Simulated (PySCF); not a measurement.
Gas-phase reaction: Ge3H8 + 3 H2 + C3H4 (allene) = 3 CH3GeH3

Computed with PySCF and rigid-rotor harmonic-oscillator thermochemistry at 1 bar. † marks an energy on the PBE0/def2-TZVP geometry and frequencies; other levels use their own. MP2 freezes the core. 6-31G* has spherical d functions here. All species are closed-shell singlets. B3LYP is the form with VWN-RPA correlation. Ge: all electrons, no relativistic terms. MP2 isn't extrapolated to the basis-set limit; its ΔH°(298 K) is -321.0 kJ in def2-SVP and -310.3 kJ in def2-TZVPP. The harmonic model lacks anharmonicity and excited electronic states, which grow with temperature; levels with a mode under 35 cm⁻¹ are left out. Internal rotation in Ge3H8, CH3GeH3 is treated as a harmonic vibration of one conformer, which makes the entropy rough.

| level | ΔE electronic, kJ | ΔH°(298 K), kJ | ΔS°(298 K), J/K | ΔG°(1400 K), kJ |
|---|---|---|---|---|
| B3LYP/def2-TZVP† | -329 | -268 | -212 | 69 |
| BLYP/def2-TZVP† | -290 | -230 | -212 | 108 |
| HF/6-31G* | -390 | -326 | -210 | 12 |
| MP2/def2-SVP† | -381 | -321 | -212 | 17 |
| PBE0/def2-TZVP | -367 | -307 | -212 | 31 |
| ωB97M-V/def2-TZVP† | -357 | -297 | -212 | 41 |
| ωB97X-V/def2-TZVP† | -375 | -315 | -212 | 23 |
ΔH° is lowest at HF/6-31G* and highest at BLYP/def2-TZVP†. No reference value is set beside these.
